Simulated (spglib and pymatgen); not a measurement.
Simulated powder pattern, Co Kα, λ = 1.79026 Å (kinematic, ideal powder, no thermal factors, no anomalous dispersion; the 14 strongest lines at most, above 1 %, up to 2θ = 90°):

| 2θ (°) | I/Imax (%) |
|---|---|
| 42.66 | 9.2 |
| 43.10 | 52 |
| 44.07 | 100 |
| 48.09 | 29 |
| 62.26 | 25 |
| 66.88 | 5.4 |
| 71.72 | 21 |
| 78.10 | 51 |
| 82.64 | 14 |

Question: Which structure gives this pattern?
A) Be5Pt, F-43m (No. 216), a = b = c = 5.9626 Å, α = β = γ = 90.00°
B) Be3N2, P6₃/mmc (No. 194), a = b = 2.8417 Å, c = 9.7468 Å, α = β = 90.00°, γ = 120.00°
C) HfN, Fm-3m (No. 225), a = b = c = 4.5117 Å, α = β = γ = 90.00°
D) ZrN, Fm-3m (No. 225), a = b = c = 4.5885 Å, α = β = γ = 90.00°

Answer: B, Be3N2, P6₃/mmc (No. 194), a = b = 2.8417 Å, c = 9.7468 Å, α = β = 90.00°, γ = 120.00°

Other candidates: ZrN, DFT-relaxed, Materials Project mp-1352; HfN, DFT-relaxed, Materials Project mp-2828; Be5Pt, DFT-relaxed, Materials Project mp-1072399.

Coordinates from mp-6977 of the Materials Project (computed, not measured). Worked out with spglib and pymatgen to 0.01 Å.
